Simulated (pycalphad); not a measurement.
CALPHAD calculation (pycalphad, COST 507 light-alloy database (1999)), 1 atm. These are 1990s assessments: newer ones move some temperatures and phases. Phase fractions are per mole of atoms.

Alloy Al-40.8Zn (at.%). At 800 K the liquid holds 45 and the FCC_A1 solid 17.1 at.% Zn; the final invariant liquid holds 88.4 at.%.

**Question.** Use the Scheil equation x_L = x₀ f_L^(k−1) with a constant partition coefficient to estimate the liquid left at the invariant point, and compare with a stepwise Scheil-Gulliver run on the full database.

**Answer.** k = 0.38, so f_L = (88.4/40.8)^(1/(k − 1)) ≈ 0.29. The stepwise run (steps of 2 K), in which k changes along the path, leaves 0.21 at 654 K.

FCC_A1 is fcc.
